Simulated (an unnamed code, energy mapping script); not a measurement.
# EuIO monolayer: exchange couplings from total energies

Wanted: the magnetic order of EuIO monolayer, its couplings and an estimate of its ordering temperature, by PBE+U with a computed U.

Calculated with the unnamed code; PBE with U on Eu f by linear response, ortho-atomic projectors; plane waves, U on orthogonalised atomic orbitals unless named otherwise, collinear spin, no spin–orbit coupling.

Most raw output is cut from this account.

## Step 1: The structure

The cell holds 6 atoms: 2 Eu, 2 I and 2 O. Cell: a = 3.993 Å, b = 3.993 Å, c = 20.971 Å, α = 90.0°, β = 90.0°, γ = 90.0°. It derives from EuIO. one layer cut from the bulk crystal, unrelaxed, 15 A of vacuum. Vacuum lies along c.

A spin of about 6 μB marks Eu³⁺ (4f⁶), whose orbital moment cancels the spin once spin–orbit coupling acts (J = 0), so a spin-only order is wrong in kind for the real crystal.

With a computed U no number in the result is fitted to experiment, though U carries the errors of its own one-shot run.

## Step 2: Computing U

A small shift of the shell's potential moves charge, once with all else frozen (χ₀) and once with the crystal screening it (χ); U is the difference of their inverses, taken as matrices. The response is summed over a mesh of wavevectors, so that a shifted site feels less of its own images.

The input, input.yaml:

```yaml
crystal:
  lattice:
    - [3.993, 0.0, 0.0]
    - [0.0, 3.993, 0.0]
    - [0.0, 0.0, 20.9709]
  atoms:
    - { symbol: Eu, position: [0.0, 0.5, 0.552564], spin: 7.0 }
    - { symbol: Eu, position: [0.5, 0.0, 0.447436], spin: -7.0 }
    - { symbol: I, position: [0.0, 0.5, 0.357638] }
    - { symbol: I, position: [0.5, 0.0, 0.642362] }
    - { symbol: O, position: [0.0, 0.0, 0.5] }
    - { symbol: O, position: [0.5, 0.5, 0.5] }
magnetization:
  spin_polarized: true
kpoints:
  mp_grid: { grid: [8, 8, 1] }
hamiltonian:
  xc: pbe
  hubbard:
    sites: [{ species: Eu, l: f, u_eff: linear-response }]
    projectors: ortho-atomic
    lr: { qmesh: [2, 2, 1], qmesh_shift: [0.5, 0.5, 0.0] }
scf:
  occupations: { method: fermi_dirac, width: 0.05 }
output:
  eigenvalues: true
```

Launch:

```
> dft run input.yaml --threads 4 --pin off --max-ram 8192MiB --backend cpu --events-out ev --progress --plain --runs-dir out
```

Wall time 12 min (4 threads of Arm Neoverse N1, shared host); peak memory 2.9 GiB; 41 min of CPU time.

Bare and screened response, and U:

```
site  electrons  χ₀ (1/eV)  χ (1/eV)  U (eV)
 Eu1      6.399     -4.394   -0.1234    7.88
 Eu2      6.399     -4.394   -0.1234    7.88
```

For Eu1 the on-site elements alone give 1/χ₀ − 1/χ = 7.88 eV, the inverses of the full matrices 7.88 eV, and the program reports 7.88 eV. The state, moments and gap printed next belong to the closing SCF at this U.

The mean over each element's sites is typed into the runs below, where the first set of runs used U = 6 eV on Eu f, ortho-atomic projectors.

## Step 3: A run to fix the orbital filling

A corrected shell can settle in several orbital fillings. One parallel run, with an occupation width a fifth wider than the orders use, therefore is to supply the occupation matrices. All orders start from them.

The input, input.yaml:

```yaml
crystal:
  lattice:
    - [3.993, 0.0, 0.0]
    - [0.0, 3.993, 0.0]
    - [0.0, 0.0, 20.9709]
  atoms:
    - { symbol: Eu, position: [0.0, 0.5, 0.552564], spin: 7.0 }
    - { symbol: Eu, position: [0.5, 0.0, 0.447436], spin: 7.0 }
    - { symbol: I, position: [0.0, 0.5, 0.357638] }
    - { symbol: I, position: [0.5, 0.0, 0.642362] }
    - { symbol: O, position: [0.0, 0.0, 0.5] }
    - { symbol: O, position: [0.5, 0.5, 0.5] }
magnetization:
  spin_polarized: true
kpoints:
  mp_grid: { grid: [7, 7, 1] }
hamiltonian:
  xc: pbe
  hubbard:
    sites: [{ species: Eu, l: f, u_eff: 7.88 }]
    projectors: ortho-atomic
scf:
  occupations: { method: fermi_dirac, width: 0.06 }
output:
  eigenvalues: true
```

Run time: 1.7 min. Hardware: 4 threads; peak memory 0.94 GiB; 6.3 min of CPU time.

Numbers from this step:

```yaml
final_state: ferromagnetic
electrons_in_the_corrected_shells: 6.081, 6.081 e
largest_moment: 5.856 μB
```

## Step 4: Order 1: parallel, cell A of 6 atoms

Each cell gets its own parallel run on the same mesh, so that most of the mesh error cancels in the differences.

input.yaml, the sections that differ from step 3:

```yaml
hamiltonian:
  xc: pbe
  hubbard:
    sites:
      - { species: Eu, l: f, u_eff: 7.88 }
      - { site: 0, l: f, u_eff: 7.88, starting_ns: [{ spin: up, occupation_matrix: eu1_major }, { spin: down, occupation_matrix: eu1_minor }] }
      - { site: 1, l: f, u_eff: 7.88, starting_ns: [{ spin: up, occupation_matrix: eu2_major }, { spin: down, occupation_matrix: eu2_minor }] }
    projectors: ortho-atomic
    occupation_matrices:
      eu1_major:
        matrix:
          - [0.999, 0.0, 0.0, 0.0, 0.0, 0.0, 0.0]
          - [0.0, 0.999, 0.0, 0.0, 0.0, 0.0, 0.0]
          - [0.0, 0.0, 0.999, 0.0, 0.0, 0.0, 0.0]
          - [0.0, 0.0, 0.0, 0.033, 0.0, 0.0, 0.0]
          - [0.0, 0.0, 0.0, 0.0, 0.999, 0.0, 0.0]
          - [0.0, 0.0, 0.0, 0.0, 0.0, 0.999, 0.0]
          - [0.0, 0.0, 0.0, 0.0, 0.0, 0.0, 0.999]
      eu1_minor:
        matrix:
          - [0.006, 0.0, 0.0, 0.0, 0.0, 0.0, 0.0]
          - [0.0, 0.004, 0.0, 0.0, 0.0, -0.001, 0.0]
          - [0.0, 0.0, 0.004, 0.0, 0.0, 0.0, 0.001]
          - [0.0, 0.0, 0.0, 0.015, 0.0, 0.0, 0.0]
          - [0.0, 0.0, 0.0, 0.0, 0.007, 0.0, 0.0]
          - [0.0, -0.001, 0.0, 0.0, 0.0, 0.008, 0.0]
          - [0.0, 0.0, 0.001, 0.0, 0.0, 0.0, 0.008]
      eu2_major:
        matrix:
          - [0.999, 0.0, 0.0, 0.0, 0.0, 0.0, 0.0]
          - [0.0, 0.999, 0.0, 0.0, 0.0, 0.0, 0.0]
          - [0.0, 0.0, 0.999, 0.0, 0.0, 0.0, 0.0]
          - [0.0, 0.0, 0.0, 0.033, 0.0, 0.0, 0.0]
          - [0.0, 0.0, 0.0, 0.0, 0.999, 0.0, 0.0]
          - [0.0, 0.0, 0.0, 0.0, 0.0, 0.999, 0.0]
          - [0.0, 0.0, 0.0, 0.0, 0.0, 0.0, 0.999]
      eu2_minor:
        matrix:
          - [0.006, 0.0, 0.0, 0.0, 0.0, 0.0, 0.0]
          - [0.0, 0.004, 0.0, 0.0, 0.0, -0.001, 0.0]
          - [0.0, 0.0, 0.004, 0.0, 0.0, 0.0, 0.001]
          - [0.0, 0.0, 0.0, 0.015, 0.0, 0.0, 0.0]
          - [0.0, 0.0, 0.0, 0.0, 0.007, 0.0, 0.0]
          - [0.0, -0.001, 0.0, 0.0, 0.0, 0.008, 0.0]
          - [0.0, 0.0, 0.001, 0.0, 0.0, 0.0, 0.008]
scf:
  occupations: { method: fermi_dirac, width: 0.05 }
# crystal, magnetization, kpoints, output: as in step 3
```

Elapsed: 22 s, on 4 threads; peak memory 1 GiB.

Spin moment in the sphere by atom:

```
atom  spin moment in the sphere (μB)
 Eu1                            5.86
 Eu2                            5.86
  I3                           -0.02
  I4                           -0.02
  O5                           -0.05
  O6                           -0.05
```

The run ends ferromagnetic.

## Step 5: Order 2: compensated +−, cell A of 6 atoms

This order reverses 4 of the 4 neighbours at 3.58 Å, 0 of the 4 neighbours at 3.99 Å and 0 of the 4 neighbours at 5.65 Å, counted for an average magnetic atom.

input.yaml, as its differences from that of step 4:

```diff
@@ -7,3 +7,3 @@
     - { symbol: Eu, position: [0.0, 0.5, 0.552564], spin: 7.0 }
-    - { symbol: Eu, position: [0.5, 0.0, 0.447436], spin: 7.0 }
+    - { symbol: Eu, position: [0.5, 0.0, 0.447436], spin: -7.0 }
     - { symbol: I, position: [0.0, 0.5, 0.357638] }
@@ -22,3 +22,3 @@
       - { site: 0, l: f, u_eff: 7.88, starting_ns: [{ spin: up, occupation_matrix: eu1_major }, { spin: down, occupation_matrix: eu1_minor }] }
-      - { site: 1, l: f, u_eff: 7.88, starting_ns: [{ spin: up, occupation_matrix: eu2_major }, { spin: down, occupation_matrix: eu2_minor }] }
+      - { site: 1, l: f, u_eff: 7.88, starting_ns: [{ spin: up, occupation_matrix: eu2_minor }, { spin: down, occupation_matrix: eu2_major }] }
     projectors: ortho-atomic
```

Elapsed: 32 s, on 4 threads; peak memory 0.94 GiB.

Spin moment in the sphere by atom:

```
atom  spin moment in the sphere (μB)
 Eu1                            5.86
 Eu2                           -5.86
  I3                            0.02
  I4                           -0.02
  O5                            0.00
  O6                            0.00
```

The run ends antiferromagnetic, 0.61 meV a magnetic atom below the parallel order of its cell.

## Step 6: Parallel start in cell B (12 atoms)

The parallel order again, as the reference for this cell.

input.yaml, as its differences from that of step 5:

```diff
@@ -2,11 +2,17 @@
   lattice:
-    - [3.993, 0.0, 0.0]
-    - [0.0, 3.993, 0.0]
+    - [3.993, 3.993, 0.0]
+    - [0.0, 7.986, 0.0]
     - [0.0, 0.0, 20.9709]
   atoms:
-    - { symbol: Eu, position: [0.0, 0.5, 0.552564], spin: 7.0 }
-    - { symbol: Eu, position: [0.5, 0.0, 0.447436], spin: -7.0 }
-    - { symbol: I, position: [0.0, 0.5, 0.357638] }
-    - { symbol: I, position: [0.5, 0.0, 0.642362] }
+    - { symbol: Eu, position: [0.0, 0.25, 0.552564], spin: 7.0 }
+    - { symbol: Eu, position: [0.0, 0.75, 0.552564], spin: 7.0 }
+    - { symbol: Eu, position: [0.5, 0.75, 0.447436], spin: 7.0 }
+    - { symbol: Eu, position: [0.5, 0.25, 0.447436], spin: 7.0 }
+    - { symbol: I, position: [0.0, 0.25, 0.357638] }
+    - { symbol: I, position: [0.0, 0.75, 0.357638] }
+    - { symbol: I, position: [0.5, 0.75, 0.642362] }
+    - { symbol: I, position: [0.5, 0.25, 0.642362] }
     - { symbol: O, position: [0.0, 0.0, 0.5] }
+    - { symbol: O, position: [0.0, 0.5, 0.5] }
+    - { symbol: O, position: [0.5, 0.0, 0.5] }
     - { symbol: O, position: [0.5, 0.5, 0.5] }
@@ -22,3 +28,5 @@
       - { site: 0, l: f, u_eff: 7.88, starting_ns: [{ spin: up, occupation_matrix: eu1_major }, { spin: down, occupation_matrix: eu1_minor }] }
-      - { site: 1, l: f, u_eff: 7.88, starting_ns: [{ spin: up, occupation_matrix: eu2_minor }, { spin: down, occupation_matrix: eu2_major }] }
+      - { site: 1, l: f, u_eff: 7.88, starting_ns: [{ spin: up, occupation_matrix: eu1_major }, { spin: down, occupation_matrix: eu1_minor }] }
+      - { site: 2, l: f, u_eff: 7.88, starting_ns: [{ spin: up, occupation_matrix: eu2_major }, { spin: down, occupation_matrix: eu2_minor }] }
+      - { site: 3, l: f, u_eff: 7.88, starting_ns: [{ spin: up, occupation_matrix: eu2_major }, { spin: down, occupation_matrix: eu2_minor }] }
     projectors: ortho-atomic
```

The job ended after 79 s (4 threads; peak memory 2.7 GiB).

The run ends ferromagnetic. For each magnetic atom its energy differs from the parallel run of the first cell by -0.24 meV, an error that one common reference would have brought in.

## Step 7: Order 4: compensated +−+−, cell B of 12 atoms

This order reverses 2 of the 4 neighbours at 3.58 Å, 4 of the 4 neighbours at 3.99 Å and 0 of the 4 neighbours at 5.65 Å, counted for an average magnetic atom.

input.yaml, as its differences from that of step 6:

```diff
@@ -7,5 +7,5 @@
     - { symbol: Eu, position: [0.0, 0.25, 0.552564], spin: 7.0 }
-    - { symbol: Eu, position: [0.0, 0.75, 0.552564], spin: 7.0 }
+    - { symbol: Eu, position: [0.0, 0.75, 0.552564], spin: -7.0 }
     - { symbol: Eu, position: [0.5, 0.75, 0.447436], spin: 7.0 }
-    - { symbol: Eu, position: [0.5, 0.25, 0.447436], spin: 7.0 }
+    - { symbol: Eu, position: [0.5, 0.25, 0.447436], spin: -7.0 }
     - { symbol: I, position: [0.0, 0.25, 0.357638] }
@@ -28,5 +28,5 @@
       - { site: 0, l: f, u_eff: 7.88, starting_ns: [{ spin: up, occupation_matrix: eu1_major }, { spin: down, occupation_matrix: eu1_minor }] }
-      - { site: 1, l: f, u_eff: 7.88, starting_ns: [{ spin: up, occupation_matrix: eu1_major }, { spin: down, occupation_matrix: eu1_minor }] }
+      - { site: 1, l: f, u_eff: 7.88, starting_ns: [{ spin: up, occupation_matrix: eu1_minor }, { spin: down, occupation_matrix: eu1_major }] }
       - { site: 2, l: f, u_eff: 7.88, starting_ns: [{ spin: up, occupation_matrix: eu2_major }, { spin: down, occupation_matrix: eu2_minor }] }
-      - { site: 3, l: f, u_eff: 7.88, starting_ns: [{ spin: up, occupation_matrix: eu2_major }, { spin: down, occupation_matrix: eu2_minor }] }
+      - { site: 3, l: f, u_eff: 7.88, starting_ns: [{ spin: up, occupation_matrix: eu2_minor }, { spin: down, occupation_matrix: eu2_major }] }
     projectors: ortho-atomic
```

Wall time 68 s (4 threads); peak memory 3.3 GiB.

The run ends antiferromagnetic, 1.27 meV a magnetic atom below the parallel order of its cell.

## Step 8: Uncompensated +++− start in cell B (12 atoms)

This order reverses 2 of the 4 neighbours at 3.58 Å, 2 of the 4 neighbours at 3.99 Å and 0 of the 4 neighbours at 5.65 Å, counted for an average magnetic atom.

input.yaml, as its differences from that of step 7:

```diff
@@ -7,3 +7,3 @@
     - { symbol: Eu, position: [0.0, 0.25, 0.552564], spin: 7.0 }
-    - { symbol: Eu, position: [0.0, 0.75, 0.552564], spin: -7.0 }
+    - { symbol: Eu, position: [0.0, 0.75, 0.552564], spin: 7.0 }
     - { symbol: Eu, position: [0.5, 0.75, 0.447436], spin: 7.0 }
@@ -28,3 +28,3 @@
       - { site: 0, l: f, u_eff: 7.88, starting_ns: [{ spin: up, occupation_matrix: eu1_major }, { spin: down, occupation_matrix: eu1_minor }] }
-      - { site: 1, l: f, u_eff: 7.88, starting_ns: [{ spin: up, occupation_matrix: eu1_minor }, { spin: down, occupation_matrix: eu1_major }] }
+      - { site: 1, l: f, u_eff: 7.88, starting_ns: [{ spin: up, occupation_matrix: eu1_major }, { spin: down, occupation_matrix: eu1_minor }] }
       - { site: 2, l: f, u_eff: 7.88, starting_ns: [{ spin: up, occupation_matrix: eu2_major }, { spin: down, occupation_matrix: eu2_minor }] }
```

Run time: 2.4 min. Hardware: 4 threads; peak memory 2.6 GiB.

The run ends ferrimagnetic, 0.79 meV a magnetic atom below the parallel order of its cell.

## Step 9: Parallel start in cell C (12 atoms)

A new cell needs its own zero of energy.

This run holds the same structure in another cell (a 5.647 → 3.993 Å, γ 45.0 → 90.0°).

input.yaml, as its differences from that of step 8:

```diff
@@ -2,3 +2,3 @@
   lattice:
-    - [3.993, 3.993, 0.0]
+    - [3.993, 0.0, 0.0]
     - [0.0, 7.986, 0.0]
@@ -8,12 +8,12 @@
     - { symbol: Eu, position: [0.0, 0.75, 0.552564], spin: 7.0 }
-    - { symbol: Eu, position: [0.5, 0.75, 0.447436], spin: 7.0 }
-    - { symbol: Eu, position: [0.5, 0.25, 0.447436], spin: -7.0 }
+    - { symbol: Eu, position: [0.5, 0.0, 0.447436], spin: 7.0 }
+    - { symbol: Eu, position: [0.5, 0.5, 0.447436], spin: 7.0 }
     - { symbol: I, position: [0.0, 0.25, 0.357638] }
     - { symbol: I, position: [0.0, 0.75, 0.357638] }
-    - { symbol: I, position: [0.5, 0.75, 0.642362] }
-    - { symbol: I, position: [0.5, 0.25, 0.642362] }
+    - { symbol: I, position: [0.5, 0.0, 0.642362] }
+    - { symbol: I, position: [0.5, 0.5, 0.642362] }
     - { symbol: O, position: [0.0, 0.0, 0.5] }
     - { symbol: O, position: [0.0, 0.5, 0.5] }
-    - { symbol: O, position: [0.5, 0.0, 0.5] }
-    - { symbol: O, position: [0.5, 0.5, 0.5] }
+    - { symbol: O, position: [0.5, 0.25, 0.5] }
+    - { symbol: O, position: [0.5, 0.75, 0.5] }
 magnetization:
@@ -21,3 +21,3 @@
 kpoints:
-  mp_grid: { grid: [7, 7, 1] }
+  mp_grid: { grid: [7, 4, 1] }
 hamiltonian:
@@ -30,3 +30,3 @@
       - { site: 2, l: f, u_eff: 7.88, starting_ns: [{ spin: up, occupation_matrix: eu2_major }, { spin: down, occupation_matrix: eu2_minor }] }
-      - { site: 3, l: f, u_eff: 7.88, starting_ns: [{ spin: up, occupation_matrix: eu2_minor }, { spin: down, occupation_matrix: eu2_major }] }
+      - { site: 3, l: f, u_eff: 7.88, starting_ns: [{ spin: up, occupation_matrix: eu2_major }, { spin: down, occupation_matrix: eu2_minor }] }
     projectors: ortho-atomic
```

Elapsed: 97 s, on 4 threads; peak memory 2.9 GiB.

The run ends ferromagnetic. For each magnetic atom its energy differs from the parallel run of the first cell by -0.06 meV, an error that one common reference would have brought in.

## Step 10: Compensated +−+− start in cell C (12 atoms)

This order reverses 2 of the 4 neighbours at 3.58 Å, 2 of the 4 neighbours at 3.99 Å and 4 of the 4 neighbours at 5.65 Å, counted for an average magnetic atom.

input.yaml, as its differences from that of step 9:

```diff
@@ -7,5 +7,5 @@
     - { symbol: Eu, position: [0.0, 0.25, 0.552564], spin: 7.0 }
-    - { symbol: Eu, position: [0.0, 0.75, 0.552564], spin: 7.0 }
+    - { symbol: Eu, position: [0.0, 0.75, 0.552564], spin: -7.0 }
     - { symbol: Eu, position: [0.5, 0.0, 0.447436], spin: 7.0 }
-    - { symbol: Eu, position: [0.5, 0.5, 0.447436], spin: 7.0 }
+    - { symbol: Eu, position: [0.5, 0.5, 0.447436], spin: -7.0 }
     - { symbol: I, position: [0.0, 0.25, 0.357638] }
@@ -28,5 +28,5 @@
       - { site: 0, l: f, u_eff: 7.88, starting_ns: [{ spin: up, occupation_matrix: eu1_major }, { spin: down, occupation_matrix: eu1_minor }] }
-      - { site: 1, l: f, u_eff: 7.88, starting_ns: [{ spin: up, occupation_matrix: eu1_major }, { spin: down, occupation_matrix: eu1_minor }] }
+      - { site: 1, l: f, u_eff: 7.88, starting_ns: [{ spin: up, occupation_matrix: eu1_minor }, { spin: down, occupation_matrix: eu1_major }] }
       - { site: 2, l: f, u_eff: 7.88, starting_ns: [{ spin: up, occupation_matrix: eu2_major }, { spin: down, occupation_matrix: eu2_minor }] }
-      - { site: 3, l: f, u_eff: 7.88, starting_ns: [{ spin: up, occupation_matrix: eu2_major }, { spin: down, occupation_matrix: eu2_minor }] }
+      - { site: 3, l: f, u_eff: 7.88, starting_ns: [{ spin: up, occupation_matrix: eu2_minor }, { spin: down, occupation_matrix: eu2_major }] }
     projectors: ortho-atomic
```

The job ended after 48 s (4 threads; peak memory 2.8 GiB).

The run ends antiferromagnetic, 0.87 meV a magnetic atom below the parallel order of its cell.

[end of part 1 of 2]

[Logs and program files are shortened in this print: banners, set-up blocks, solver, clock and traceback lines can be left out without a mark of their own.]

[Logs are printed without paths, hosts, clocks, repeated set-up lines and the standing remarks that a program may print on its own settings, such as how far it seeks lower states.]

[Hosts, paths, dates, database ids (printed as entryN), source tags and the programs' standing remarks are cut or masked in the printed files.]

[Where a cell is said to come from a database of computed structures, the database is the Materials Project.]
